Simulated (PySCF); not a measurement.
Gas-phase reaction: 3 WO2F2 + 6 F2 → 3 WF6 + 2 O3

Method: PySCF energies (xtb for GFN2) plus ideal-gas RRHO corrections (1 bar). † marks an energy on the PBE0/def2-TZVP geometry and frequencies; other levels use their own. All species are closed-shell singlets. B3LYP is the form with VWN-RPA correlation. W: scalar-relativistic def2 core potential, no spin-orbit coupling. WO2F2: computed as isolated molecules; such fragments, hydroxides, amides, oligomers or adducts are transient or little studied in the gas. The harmonic model lacks anharmonicity and excited electronic states, which grow with temperature; levels with a mode under 35 cm⁻¹ are left out. Strong static correlation: O3. Warning, point group unlike the PBE0 one: WO2F2 (GFN2-xTB).

ΔH° and ΔS° at 298 K: B3LYP/def2-TZVP† -1963 kJ, -642 J/K; GFN2-xTB -3456 kJ, -625 J/K; PBE0/def2-QZVP† -2027 kJ, -642 J/K; LDA/def2-TZVP† -2318 kJ, -642 J/K; ωB97M-V/def2-TZVP† -2003 kJ, -642 J/K.

With the heat capacities included, give log10 K (1 bar) at 600, 1000, 1200, 1400, 2500 K from B3LYP/def2-TZVP†, GFN2-xTB, PBE0/def2-QZVP†, LDA/def2-TZVP†, ωB97M-V/def2-TZVP†.


| T (K) | B3LYP/def2-TZVP† | GFN2-xTB | PBE0/def2-QZVP† | LDA/def2-TZVP† | ωB97M-V/def2-TZVP† |
|---|---|---|---|---|---|
| 600 | 137.6 | 268.5 | 143.2 | 168.5 | 141.1 |
| 1000 | 69.8 | 148.7 | 73.1 | 88.4 | 71.9 |
| 1200 | 53.0 | 118.9 | 55.7 | 68.4 | 54.7 |
| 1400 | 41.0 | 97.6 | 43.4 | 54.2 | 42.5 |
| 2500 | 9.7 | 41.8 | 11.1 | 17.2 | 10.6 |
